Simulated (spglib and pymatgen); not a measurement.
YMgAg in P-62m

```cif
data_Ag3Mg3Y3
_chemical_formula_sum 'Y3 Mg3 Ag3'
_space_group_name_H-M_alt 'P-62m'
_space_group_IT_number 189
_space_group_name_Hall 'P -6 -2'
_cell_length_a 7.74818
_cell_length_b 7.74818
_cell_length_c 4.06363
_cell_angle_alpha 90.000
_cell_angle_beta 90.000
_cell_angle_gamma 120.000
loop_
_atom_site_label
_atom_site_type_symbol
_atom_site_symmetry_multiplicity
_atom_site_Wyckoff_symbol
_atom_site_fract_x
_atom_site_fract_y
_atom_site_fract_z
_atom_site_occupancy
Y1 Y 3 g 0.41303 0.41303 0.50000 1
Mg1 Mg 3 f 0.00000 0.24667 0.00000 1
Ag1 Ag 2 c 0.33333 0.66667 0.00000 1
Ag2 Ag 1 b 0.00000 0.00000 0.50000 1
```

Problem. Describe the stacking of atomic layers parallel to (001) and the surface mesh of an ideal cut.

Solution. Surface mesh 7.748 Å × 7.748 Å, angle 120.0°, area 51.99 Å². The stacking repeats (up to a lateral shift) every 4.064 Å. Layers (atoms within 0.1 Å grouped), per mesh:

```
layer  height (Å)    atoms  gap to next (Å)
-----  ----------  -------  ---------------
1            0.00    Ag Y3             2.03
2            2.03  Ag2 Mg3             2.03
```

Coordinates from mp-30737 of the Materials Project (computed, not measured). Worked out with spglib and pymatgen to 0.01 Å.
